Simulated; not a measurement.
Output of an unnamed-code run (abridged):

```
WARN basis.ecutwfc = 420 eV, the default
Pseudopotentials: kind: paw
Pseudopotential: Nb, paw, valence charge 13
Pseudopotential: P, paw, valence charge 5
Crystal: 6 atoms, lattice volume = 97.236 Å³
Basis set: ecut = 420 eV, 1899 PW (Γ)
Bands: 29, of which v1, the nominal top of the filled ones, is band 23 counted from 1 (22 counted from 0)
Symmetry: 1 space group operations
Space group: P1 (ITA 1), of the structure as read, at distance tolerance 4.6e-5 Å
k-points: 56 of 108 (time reversal used)
PAW frozen core: Nb, regenerated for the run's functional, and the local potential with it
PAW frozen core: P, regenerated for the run's functional, and the local potential with it
Initial density: superposition of atomic densities (chi_scale 0.1, normalization cell, long waves kept (reshape's long-wave potential 0.05 eV rms))
Initial wavefunctions: pseudopotential atomic-orbital guess
Eigensolver: davidson
Functional: x = slater, c = lda
SCF iter   1: F=—  HF=-11794.994281 eV  |F-HF|=—  |Δ(HF+E_count)|=         —  Δρ=5.67e-2  dr2=4.42e0  ethr=3.10e-3  ⟨swp⟩=6.6  Hψ=8244  notcnv=0
all-band conjugate gradients solve this SCF's bands
preconditioner: auto → Resta (q_TF=auto, 2.408 Å⁻¹)
SCF iter   2: F=—  HF=-11794.080719 eV  |F-HF|=—  |Δ(HF+E_count)|=   9.14e-1  Δρ=3.06e-2  dr2=1.10e0  ethr=3.10e-3  ⟨swp⟩=2.9  Hψ=3102  notcnv=0
preconditioner: auto → Kerker (q_TF=auto, 2.408 Å⁻¹)
SCF iter   3: F=—  HF=-11793.780153 eV  |F-HF|=—  |Δ(HF+E_count)|=   3.01e-1  Δρ=4.78e-3  dr2=2.70e-2  ethr=2.38e-3  ⟨swp⟩=2.3  Hψ=2543  notcnv=0
SCF iter   4: F=—  HF=-11793.774916 eV  |F-HF|=—  |Δ(HF+E_count)|=   5.24e-3  Δρ=1.04e-3  dr2=1.47e-3  ethr=5.86e-5  ⟨swp⟩=2.4  Hψ=2703  notcnv=0
SCF iter   5: F=—  HF=-11793.774714 eV  |F-HF|=—  |Δ(HF+E_count)|=   2.02e-4  Δρ=3.19e-4  dr2=1.65e-4  ethr=3.20e-6  ⟨swp⟩=2.2  Hψ=2501  notcnv=0
SCF iter   6: F=—  HF=-11793.774687 eV  |F-HF|=—  |Δ(HF+E_count)|=   2.64e-5  Δρ=5.32e-5  dr2=4.06e-6  ethr=3.58e-7  ⟨swp⟩=2.1  Hψ=2191  notcnv=0
SCF iter   7: F=—  HF=-11793.774687 eV  |F-HF|=—  |Δ(HF+E_count)|=   1.49e-7  Δρ=1.17e-5  dr2=2.85e-7  ethr=8.83e-9  ⟨swp⟩=2.1  Hψ=2352  notcnv=0
SCF iter   8: F=-11793.774687 eV  HF=-11793.774687 eV  |F-HF|=5.75e-9  |Δ(HF+E_count)|=   4.16e-8  Δρ=3.20e-6  dr2=1.51e-8  ethr=2.17e-10  ⟨swp⟩=6.5  Hψ=7225  notcnv=0
SCF 1 converged in 8 iterations: F = -11793.774687 eV  dr2 = 1.51e-8
SCF converged after 8 iterations
Free energy (F): -11793.774687 eV
Harris-Foulkes:  -11793.774687 eV  (|F-HF|=5.75e-9)
Internal energy: -11793.753651 eV  (E = F + TS)
E sigma→0 (E₀):  -11793.764169 eV
Entropy (-TS):   -0.021036 eV (-3.506 meV/atom)
Fermi energy:    12.534546 eV
--- Per-component energies (eV) ---
  E_band       = -159.808901
  E_kinetic    = 1024.343408
  E_local      = -2053.984036  (includes V_loc(G=0)·N_el)
  E_nonlocal   = 329.558851
  E_hartree    = 731.967595
  E_xc         = -621.288483
  E_vxc        = -649.949641  (∫ρ·V_xc dr)
  E_paw        = -8063.582110  (= ΣΔE_a)
  E_vpaw       = -273.712567  (= ΣTr[D̂ρ^β])
  E_aug_tail   = 0.000079  (compensation charges beyond the density's cutoff)
  E_ewald      = -3142.089747
  E_core_change = 1.320794  (= ΣΔE_core)
  E_smearing   = -0.021036  (= −TS)
  E_closure    = -0.000000  (closes the sum)
  Σ components = -11793.774687   (vs F -11793.774687, Δ=0.00e0)
--- Forces (eV/Å), atoms counted from 1 ---
  atom   1  Nb     0.34001404     0.30864436     0.45770256
  atom   2  Nb    -0.87456481     0.15539896     0.44606837
  atom   3  P     -0.10817921     0.00433235    -0.22948137
  atom   4  P      0.42164639    -0.11303541    -0.25877102
  atom   5  P      0.28450891    -0.25407887    -0.30707194
  atom   6  P     -0.06342604    -0.10126104    -0.10844036
  max |Σ_I F_I| component: 6.25e-6 eV/Å
--- Stress (GPa, compression-positive) ---
       -6.853552       0.257900       0.296041
        0.257900      -8.313116       0.068617
        0.296041       0.068617      -8.382498
  P = ⅓ Tr σ = -7.8497 GPa (-78.497 kbar)
  The stress holds the Pulay correction. Without it, at fixed plane waves, as pw.x and ABINIT print it: P = -7.8675 GPa
--- Band table (eV; the first three rows and the last of 56) ---
  k-point 0: bands = ["-42.1755", "-42.1428", "-18.5198", "-18.3637", "-18.3280", "-18.2320", "-18.1977", "-18.1602", "-0.9657", "1.0085", "3.0498", "4.9372", "6.3808", "7.4577", "7.5317", "9.9262", "10.2809", "10.4974", "10.5420", "10.5642", [...]
  k-point 1: bands = ["-42.1751", "-42.1432", "-18.5067", "-18.3712", "-18.3268", "-18.2332", "-18.1965", "-18.1676", "-0.6625", "0.3849", "3.3425", "4.9476", "6.6279", "7.4290", "8.0109", "9.2152", "10.1041", "10.1990", "10.6303", "10.6756", [...]
  k-point 2: bands = ["-42.1702", "-42.1379", "-18.5051", "-18.3601", "-18.3192", "-18.3065", "-18.2660", "-18.1535", "-0.5700", "1.1471", "3.2296", "4.6463", "6.9512", "7.0958", "8.2544", "9.1845", "9.4194", "10.1867", "10.3355", "10.5767", [...]
  k-point 55: bands = ["-42.1746", "-42.1432", "-18.5134", "-18.3956", "-18.3244", "-18.2349", "-18.1965", "-18.1651", "0.6120", "1.1512", "1.7936", "2.4753", "6.9504", "7.3567", "9.9114", "10.1078", "10.2204", "10.5016", "10.8183", "11.2626", [...]
```

The structure:

```xyz
6
Lattice="4.4440 -1.6519 0.0000 4.4440 1.6519 0.0000 -3.6822 0.0000 6.6229" Properties=species:S:1:pos:R:3 pbc="T T T"
Nb     4.5075    -0.0186     5.2784
Nb     0.7235    -0.0123     1.3051
P      1.9930    -0.0156     5.9757
P      3.2234     0.0035     0.6748
P     -0.7698     0.0313     3.4988
P      5.9397     0.0116     3.1359
```

### Question
What input produced this log?

### Answer
Other spellings and defaults could give the same log, and not every line can be read from it. The input that was run (DFT, LDA (PW92), plane waves, PAW files made with PBE):

Input for the unnamed code:
```yaml
crystal:
  lattice:
    - [4.44400000, -1.65186500, 0.00000000]
    - [4.44400000, 1.65186500, 0.00000000]
    - [-3.68224600, 0.00000000, 6.62289600]
  atoms:
    - { symbol: Nb, position_ang: [4.50748469, -0.01859009, 5.27838188] }
    - { symbol: Nb, position_ang: [0.72350139, -0.01232126, 1.30513438] }
    - { symbol: P, position_ang: [1.99303294, -0.01556552, 5.97569998] }
    - { symbol: P, position_ang: [3.22336260, 0.00348378, 0.67476714] }
    - { symbol: P, position_ang: [-0.76980838, 0.03134414, 3.49879648] }
    - { symbol: P, position_ang: [5.93968875, 0.01164895, 3.13590814] }
kpoints:
  mp_grid: { grid: [6, 6, 3] }
hamiltonian:
  xc: lda
  pseudopotentials: { paw: { folder: ./paw }, kind: paw }
scf:
  occupations: { method: fermi_dirac, width: 0.0073 Ry }
output:
  forces: true
  eigenvalues: true
  stress: true
```

The starting cell comes from a database of computed structures (which also holds hypothetical and non-ambient phases and stackings), without a prior relaxation at this level. Its atoms were displaced at random from the sites of space group no. 12. Spin polarisation is off. With a pressure of about -8 GPa the cell is away from its equilibrium volume at this level. The unnamed code's pressure includes its estimate of the finite-basis (Pulay) stress.

The unnamed code is a first-principles code.
